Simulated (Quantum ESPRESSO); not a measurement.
Field gradients of K3ScCl6 from the PAW reconstruction of the field gradient on a scalar-relativistic PBE ground state (a modified build of Quantum ESPRESSO, JTH datasets). The input of pw.x:

```
&CONTROL
  calculation = 'scf'
  prefix = 'x'
  pseudo_dir = './pseudo'
  outdir = './out'
  tprnfor = .true.
/
&SYSTEM
  ibrav = 0
  nat = 10
  ntyp = 3
  ecutwfc = 50
  ecutrho = 200
  occupations = 'fixed'
  nbnd = 44
/
&ELECTRONS
  conv_thr = 1e-11
/
ATOMIC_SPECIES
K 39.098 K.GGA_PBE-JTH.UPF
Sc 44.956 Sc.GGA_PBE-JTH.UPF
Cl 35.450 Cl.GGA_PBE-JTH.UPF
CELL_PARAMETERS angstrom
    0.000000000000     5.462455000000     5.462455000000
    5.462455000000     0.000000000000     5.462455000000
    5.462455000000     5.462455000000     0.000000000000
ATOMIC_POSITIONS crystal
K      0.750000000000     0.750000000000     0.750000000000
K      0.250000000000     0.250000000000     0.250000000000
K      0.500000000000     0.500000000000     0.500000000000
Sc     0.000000000000     0.000000000000     0.000000000000
Cl     0.771830000000     0.228170000000     0.228170000000
Cl     0.228170000000     0.771830000000     0.771830000000
Cl     0.228170000000     0.771830000000     0.228170000000
Cl     0.771830000000     0.228170000000     0.771830000000
Cl     0.228170000000     0.228170000000     0.771830000000
Cl     0.771830000000     0.771830000000     0.228170000000
K_POINTS automatic
4 4 4 0 0 0
```
The cell comes from the Materials Project (a computed structure). It is K3ScCl6 in Fm-3m; whether this form has been observed was not checked. Stability against distortions was not tested. The run has no spin polarisation.

Vzz is the sum of three terms, each taken along its main axis: the smooth valence density, the ions (nucleus and frozen core) with the augmentation charges of all other spheres, and the all-electron minus smooth density in the atom's own sphere. The split hangs on the datasets.  Cores are frozen. Against all-electron runs on small test molecules, this scheme's |Vzz| missed by −3 to −9 % on Cl.

```csv
site,smooth valence density,ions and other spheres,own sphere,Vzz (a.u.)
"Cl (atoms 5, 6, 7, 8, 9, 10)",-0.200,0.226,[?],[?]
```

Problem. What belongs in the gaps?

Solution. 
- Cl (atoms 5, 6, 7, 8, 9, 10), own sphere: 0.436
- Cl (atoms 5, 6, 7, 8, 9, 10), Vzz (a.u.): 0.462
